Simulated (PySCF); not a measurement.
Gas-phase reaction: C₂HF₅ + 2 CH → CH₂CHF + 2 CF₂

Computed with PySCF (xtb for GFN2) and rigid-rotor harmonic-oscillator thermochemistry at 1 bar. † marks an energy on the PBE0/def2-TZVP geometry and frequencies; other levels use their own. Open shells (unrestricted): CH (multiplicity 2, electronic degeneracy 4); the rest are closed-shell singlets. GFN2 has no spin-polarisation term. Spin-orbit splitting is ignored; it lowers the true energy and changes the entropy of CH. The harmonic model lacks anharmonicity and excited electronic states, which grow with temperature; levels with a mode under 35 cm⁻¹ are left out. Internal rotation in C₂HF₅ is treated as a harmonic vibration of one conformer, which makes the entropy rough. Warning, spin contamination: CH (M06-2X/def2-TZVP†, PBE/def2-SVP, PBE/def2-TZVP†, LDA/def2-TZVP†, ωB97M-V/def2-TZVP†, ωB97X-V/def2-TZVP†).

```json
[
 {"level": "GFN2-xTB", "ΔE electronic, kJ": "-704", "ΔH°(298 K), kJ": "-684", "ΔS°(298 K), J/K": "26", "ΔG°(600 K), kJ": "-696"},
 {"level": "M06-2X/def2-TZVP†", "ΔE electronic, kJ": "-619", "ΔH°(298 K), kJ": "-604", "ΔS°(298 K), J/K": "35", "ΔG°(600 K), kJ": "-622"},
 {"level": "PBE/def2-SVP", "ΔE electronic, kJ": "-667", "ΔH°(298 K), kJ": "-652", "ΔS°(298 K), J/K": "32", "ΔG°(600 K), kJ": "-668"},
 {"level": "PBE/def2-TZVP†", "ΔE electronic, kJ": "-682", "ΔH°(298 K), kJ": "-667", "ΔS°(298 K), J/K": "35", "ΔG°(600 K), kJ": "-685"},
 {"level": "LDA/def2-TZVP†", "ΔE electronic, kJ": "-733", "ΔH°(298 K), kJ": "-718", "ΔS°(298 K), J/K": "35", "ΔG°(600 K), kJ": "-736"},
 {"level": "ωB97M-V/def2-TZVP†", "ΔE electronic, kJ": "-638", "ΔH°(298 K), kJ": "-622", "ΔS°(298 K), J/K": "35", "ΔG°(600 K), kJ": "-640"},
 {"level": "ωB97X-V/def2-TZVP†", "ΔE electronic, kJ": "-617", "ΔH°(298 K), kJ": "-602", "ΔS°(298 K), J/K": "35", "ΔG°(600 K), kJ": "-620"}
]
```
ΔH° is lowest at LDA/def2-TZVP† and highest at ωB97X-V/def2-TZVP†. No reference value is set beside these.
